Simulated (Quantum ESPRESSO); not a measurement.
## Band energies of Cs₂PtC₂

```
Cs2PtC2
1.0
    5.70110     0.00000     0.00000
   -2.85055     4.93730     0.00000
    0.00000     0.00000     5.21268
C Cs Pt
2 2 1
Direct
  0.00000   0.00000   0.37828
  0.00000   0.00000   0.62172
  0.33333   0.66667   0.27555
  0.66667   0.33333   0.72445
  0.00000   0.00000   0.00000
```

LDA (pw.x of Quantum ESPRESSO, ONCV potentials, without SOC); path ΓMKΓALHA,LM,KH; energies in eV from the valence-band maximum.

| k (1/Å) | point | band 18 | band 19 | band 20 | band 21 | band 22 | band 23 | band 24 | band 25 |
|---|---|---|---|---|---|---|---|---|---|
| 0.00 | Γ | -2.57 | -2.57 | -2.14 | -1.43 | -1.43 | 2.14 | 2.75 | 3.76 |
| 0.21 |  | -2.58 | -2.54 | -1.90 | -1.44 | -1.44 | 2.14 | 2.19 | 3.36 |
| 0.64 | M | -2.60 | -2.47 | -1.63 | -1.54 | -1.46 | 1.72 | 2.24 | 2.97 |
| 0.64 | K | -2.45 | -2.45 | -1.63 | -1.55 | -1.55 | 1.95 | 1.95 | 3.75 |
| 1.00 |  | -2.55 | -2.52 | -1.70 | -1.48 | -1.45 | 1.79 | 2.22 | 3.34 |
| 1.37 | Γ | -2.57 | -2.57 | -2.14 | -1.43 | -1.43 | 2.14 | 2.75 | 3.76 |
| 1.57 |  | -2.05 | -1.78 | -1.78 | -1.43 | -1.43 | 2.41 | 2.87 | 2.87 |
| 1.97 | A | -1.85 | -1.44 | -1.44 | -0.07 | -0.07 | 1.16 | 1.16 | 3.41 |
| 2.29 |  | -1.86 | -1.48 | -1.48 | -0.06 | -0.03 | 1.32 | 1.52 | 3.66 |
| 2.45 |  | -1.81 | -1.50 | -1.49 | -0.05 | -0.01 | 1.27 | 1.84 | 3.87 |
| 2.61 | L | -1.77 | -1.50 | -1.49 | -0.05 | 0.00 | 1.20 | 1.99 | 3.87 |
| 2.79 |  | -1.73 | -1.49 | -1.49 | -0.08 | -0.04 | 1.33 | 1.81 | 3.92 |
| 2.98 | H | -1.69 | -1.49 | -1.49 | -0.09 | -0.09 | 1.56 | 1.56 | 3.93 |
| 3.27 |  | -1.81 | -1.50 | -1.47 | -0.07 | -0.04 | 1.45 | 1.58 | 3.84 |
| 3.57 |  | -1.86 | -1.46 | -1.45 | -0.07 | -0.06 | 1.23 | 1.24 | 3.47 |
| 3.71 | A | -1.85 | -1.44 | -1.44 | -0.07 | -0.07 | 1.16 | 1.16 | 3.41 |
| 3.71 | L | -1.77 | -1.50 | -1.49 | -0.05 | 0.00 | 1.20 | 1.99 | 3.87 |
| 3.86 |  | -1.72 | -1.50 | -1.50 | -0.49 | -0.41 | 1.57 | 2.25 | 3.46 |
| 4.16 |  | -2.06 | -1.87 | -1.63 | -1.53 | -1.47 | 1.80 | 2.39 | 2.88 |
| 4.31 | M | -2.60 | -2.47 | -1.63 | -1.54 | -1.46 | 1.72 | 2.24 | 2.97 |
| 4.31 | K | -2.45 | -2.45 | -1.63 | -1.55 | -1.55 | 1.95 | 1.95 | 3.75 |
| 4.52 |  | -1.71 | -1.71 | -1.63 | -1.51 | -1.51 | 2.12 | 2.12 | 3.49 |
| 4.92 | H | -1.69 | -1.49 | -1.49 | -0.09 | -0.09 | 1.56 | 1.56 | 3.93 |

The LDA gap is indirect, 1.16 eV, from L to A; the smallest direct gap is 1.20 eV.

Spin-orbit coupling is left out, which matters for elements this heavy: edges can move by tenths of an eV.

Geometry of the Materials Project entry, not relaxed at this level.
